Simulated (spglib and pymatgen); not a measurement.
**GdTaO₄: one structure**

Space group C2/c (No. 15); a = 7.055 Å, b = 11.075 Å, c = 5.088 Å, α = γ = 90.00°, β = 130.25°

```tsv
atom	site	symmetry	x	y	z
Gd	4e	2	0.0000	0.6321	0.2500
Ta	4e	2	0.0000	0.1003	0.2500
O	8f	1	0.2389	0.0314	0.7094
O	8f	1	0.1550	0.2089	0.1610
```

### Question
Which reflections appear in the electron diffraction pattern down [112]?

### Answer
one of each Friedel pair, out to 0.73 1/Å (kinematic intensities, thin crystal, no double diffraction; above 0.5 % of the strongest):

```csv
hkl,g (1/Å),d (Å),I (%)
1 -1 0,0.207,4.842,1.0
1 1 -1,0.217,4.605,1.1
0 2 -1,0.315,3.180,100
2 2 -2,0.434,2.303,0.8
3 -1 -1,0.447,2.239,4.5
3 1 -2,0.462,2.167,0.5
1 3 -2,0.499,2.002,2.9
4 0 -2,0.568,1.760,65
3 -3 0,0.620,1.614,4.1
0 4 -2,0.629,1.590,17
4 -2 -1,0.635,1.574,24
3 3 -3,0.651,1.535,0.5
4 2 -3,0.663,1.508,29
2 -4 1,0.677,1.477,2.8
2 4 -3,0.703,1.422,6.4
5 1 -3,0.735,1.361,0.5
```

Coordinates from mp-5575 of the Materials Project (computed, not measured). (spglib and pymatgen; tolerance 0.01 Å.)
